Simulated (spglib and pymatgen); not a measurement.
# LaCe(MnSi)4 in P4/mmm

Space group P4/mmm (No. 123); a = b = 3.9763 Å, c = 10.5213 Å, α = β = γ = 90.00°

```
atom  site  symmetry       x       y       z
----  ----  --------  ------  ------  ------
La      1d     4/mmm  0.5000  0.5000  0.5000
Ce      1a     4/mmm  0.0000  0.0000  0.0000
Mn      4i      2mm.  0.0000  0.5000  0.2445
Si      2h       4mm  0.5000  0.5000  0.1210
Si      2g       4mm  0.0000  0.0000  0.3708
```

Q: Generate every atomic position in the conventional cell.

A: 10 atoms, in fractional coordinates:

```
atom       x       y       z
----  ------  ------  ------
La    0.5000  0.5000  0.5000
Ce    0.0000  0.0000  0.0000
Mn    0.0000  0.5000  0.2445
Mn    0.0000  0.5000  0.7555
Mn    0.5000  0.0000  0.2445
Mn    0.5000  0.0000  0.7555
Si    0.5000  0.5000  0.1210
Si    0.5000  0.5000  0.8790
Si    0.0000  0.0000  0.3708
Si    0.0000  0.0000  0.6292
```

Coordinates from mp-1222964 of the Materials Project (computed, not measured). By spglib and pymatgen, symprec 0.01 Å.
